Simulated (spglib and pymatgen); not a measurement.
An unreduced description of a crystal follows.

```yaml
crystal:
  lattice:
    - [-3.28882, 5.76506, -5.28299]
    - [-4.05591, 13.55016, -8.56415]
    - [4.83891, 5.15364, -11.29614]
  atoms:
    - { symbol: H, position: [0.66261, 0.46584, 0.44034] }
    - { symbol: H, position: [0.53421, 0.03004, 0.44034] }
    - { symbol: H, position: [0.53421, 0.83084, 0.39254] }
    - { symbol: H, position: [0.09841, 0.15754, 0.58944] }
    - { symbol: H, position: [0.09841, 0.28934, 0.51094] }
    - { symbol: H, position: [0.09841, 0.13914, 0.24344] }
    - { symbol: H, position: [0.09841, 0.00734, 0.32194] }
    - { symbol: H, position: [0.66261, 0.26664, 0.39254] }
    - { symbol: N, position: [0.09841, 0.06124, 0.33594] }
    - { symbol: N, position: [0.09841, 0.23544, 0.49694] }
    - { symbol: O, position: [0.09841, 0.28364, 0.75814] }
    - { symbol: O, position: [0.09841, 0.01304, 0.07474] }
    - { symbol: O, position: [0.09841, 0.51464, 0.52254] }
    - { symbol: O, position: [0.09841, 0.40994, 0.08404] }
    - { symbol: O, position: [0.09841, 0.81724, 0.58824] }
    - { symbol: O, position: [0.09841, 0.34494, 0.91844] }
    - { symbol: O, position: [0.09841, 0.67554, 0.99144] }
    - { symbol: O, position: [0.09841, 0.74504, 0.13364] }
    - { symbol: O, position: [0.09841, 0.78204, 0.31034] }
    - { symbol: O, position: [0.09841, 0.47944, 0.24464] }
    - { symbol: O, position: [0.09841, 0.62114, 0.84144] }
    - { symbol: O, position: [0.09841, 0.55164, 0.69924] }
    - { symbol: O, position: [0.09841, 0.88674, 0.74884] }
    - { symbol: O, position: [0.09841, 0.95174, 0.91444] }
    - { symbol: V, position: [0.09841, 0.43294, 0.69084] }
    - { symbol: V, position: [0.09841, 0.80464, 0.96684] }
    - { symbol: V, position: [0.09841, 0.49204, 0.86604] }
    - { symbol: V, position: [0.09841, 0.53454, 0.08644] }
    - { symbol: V, position: [0.09841, 0.76214, 0.74644] }
    - { symbol: V, position: [0.09841, 0.86374, 0.14204] }
```

**Question.** Reduce this cell to its standard setting and name the space group.

**Answer.** Monoclinic, point group 2/m, Pearson symbol mS60; the primitive cell holds 30 atoms. Sites, in one of the equivalent choices of origin:

Space group C2/m (No. 12); a = 16.535 Å, b = 3.801 Å, c = 12.533 Å, α = γ = 90.00°, β = 127.60°

| atom | site | symmetry | x | y | z |
|---|---|---|---|---|---|
| V | 4i | m | 0.2933 | 0.0000 | 0.4496 |
| V | 4i | m | 0.4438 | 0.0000 | 0.3300 |
| V | 4i | m | 0.0590 | 0.0000 | 0.2744 |
| H | 4i | m | 0.1822 | 0.5000 | 0.1730 |
| H | 8j | 1 | 0.1235 | 0.2821 | 0.0239 |
| H | 4i | m | 0.2355 | 0.5000 | 0.0945 |
| N | 4i | m | 0.1676 | 0.5000 | 0.0805 |
| O | 4i | m | 0.1861 | 0.0000 | 0.2828 |
| O | 4i | m | 0.0708 | 0.5000 | 0.3324 |
| O | 4i | m | 0.1986 | 0.0000 | 0.5020 |
| O | 4i | m | 0.3978 | 0.0000 | 0.4250 |
| O | 4i | m | 0.0230 | 0.0000 | 0.6583 |
| O | 4i | m | 0.3407 | 0.0000 | 0.1718 |
| O | 4i | m | 0.0276 | 0.0000 | 0.8939 |

The structure is the DFT-relaxed one (GGA, GGA+U or r2SCAN) of Materials Project entry mp-1192720. Worked out with spglib and pymatgen to 0.01 Å.
